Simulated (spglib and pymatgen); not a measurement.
A powder of Te8Rh3 is trigonal.

Simulated powder pattern, Mo Kα, λ = 0.71073 Å (kinematic, ideal powder, no thermal factors, no anomalous dispersion; the 18 strongest lines at most, above 1 %, up to 2θ = 45°):

```
2θ (°)  I/Imax (%)
------  ----------
12.55           19
13.95          100
14.13           62
15.27           22
15.35           63
15.59           42
20.74           25
20.86           51
21.09           22
22.56           29
23.47           21
23.63           28
23.89           19
25.25           14
28.79           15
29.31           14
35.73           18
36.30           17
```

Q: Assign Miller indices and find the cell.

A: Centring R, a = b = 9.268 Å, c = 11.092 Å, α = β = 90.00°, γ = 120.00°. Lines: 12.55° (2 0 -2 2), 13.95° (2 1 -3 1)+(3 -1 -2 1), 14.13° (2 -1 -1 3)+(1 1 -2 3), 15.27° (3 0 -3 0), 15.35° (1 2 -3 2)+(3 -2 -1 2), 15.59° (1 0 -1 4), 20.74° (4 0 -4 1), 20.86° (2 2 -4 3)+(4 -2 -2 3), 21.09° (2 0 -2 5), 22.56° (5 -2 -3 1)+(3 2 -5 1), 23.47° (5 -3 -2 2)+(2 3 -5 2), 23.63° (4 -3 -1 4)+(1 3 -4 4), 23.89° (2 -1 -1 6)+(1 1 -2 6), 25.25° (4 0 -4 4), 28.79° (5 1 -6 1)+(6 -1 -5 1), 29.31° (3 -1 -2 7)+(2 1 -3 7), 35.73° (4 4 -8 0), 36.30° (0 4 -4 8)+(8 -5 -3 1). The structure behind the pattern has space group R-3, hexagonal axes (No. 148); the lines alone need not fix it.

Coordinates from mp-7273 of the Materials Project (computed, not measured). Analysis: spglib and pymatgen, 0.01 Å.
